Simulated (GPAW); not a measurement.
Convergence study of the k-point mesh for CdS (R3m, 2 atoms in the cell)

```
CELL_PARAMETERS angstrom
      0.00000     2.89545     2.89545
      2.89545     0.00000     2.89545
      2.89545     2.89545     0.00000
ATOMIC_POSITIONS crystal
  Cd 0.00498 0.00498 0.00498
  S  0.25000 0.25000 0.25000
```

Computed with PBE, GPAW PAW datasets PBE (gpaw-data 1.0.1) (plane waves; GPAW 25.7.0).

Base settings: mode = pw; ecut = 600 eV; xc = PBE; kpts = 5 5 5; mesh shift (steps) = 0 0 0; occupations.name = fermi-dirac; occupations.width = 0.02 eV; nbands = -4; convergence.density = 1e-05 e/electron; convergence.bands = -2.

The second cell is the first with its lattice scaled by 0.98.

Only quantities that move along the ladder and can be compared are tabulated.

The count of work is k-points × plane waves × bands × iterations; it is no time. 

The starting cell has typed, rounded lattice constants, without a prior relaxation at this level. Its lattice was rescaled by up to half a per cent. One atom was moved a little off its site on purpose. In the base run, with a pressure of about 4 GPa the cell is away from its equilibrium volume at this level.

```csv
kpts,free energy less the last step's (meV/atom),energy of the compressed cell less the first (meV/atom),pressure (GPa),largest difference of a force vector from the last step's (eV/Å),gap on the mesh (eV),count of work / last
2 2 2,484.17,90.77,7.56,0.012,1.015,0.0072
3 3 3,81.77,66.01,4.92,0.001,1.128,0.0099
4 4 4,17.34,60.40,4.34,0.001,1.156,0.019
5 5 5,4.39,59.09,4.20,0.001,1.163,0.028
6 6 6,1.30,58.76,4.17,0.000,1.166,0.050
7 7 7,0.43,58.70,4.17,0.000,1.167,0.066
8 8 8,0.16,58.68,4.17,0.000,1.167,0.14
9 9 9,0.06,58.68,4.17,0.000,1.167,0.13
10 10 10,0.03,58.68,4.17,0.000,1.167,0.19
12 12 12,0.01,58.68,4.17,0.000,1.167,0.28
13 13 13,0.00,58.68,4.17,0.000,1.167,0.34
14 14 14,0.00,58.68,4.17,0.001,1.167,0.39
16 16 16,0.00,58.68,4.17,0.000,1.167,0.62
17 17 17,0.00,58.68,4.17,0.000,1.167,0.73
19 19 19,0.00,58.68,4.17,0.000,1.167,1.0
```

Coarsest kpts that holds the free energy within 0.5 meV/atom of the last step, with all finer ones: 7 7 7, at 0.066 of the last step's count of work; the step before is off by 1.3 meV/atom.

Coarsest kpts that holds the energy of the compressed cell less the first within 0.5 meV/atom of the last step, with all finer ones: 5 5 5, at 0.028 of the last step's count of work; the step before is off by 1.7 meV/atom.

Coarsest kpts that holds the forces within 0.005 eV/Å of the last step, with all finer ones: 3 3 3, at 0.0099 of the last step's count of work; the step before is off by 0.012 eV/Å.

The energy difference between the two cells stays within 1 meV/atom of the last step's from 5 5 5 on, the total only from 7 7 7 on: much of the error is common to both cells and cancels.
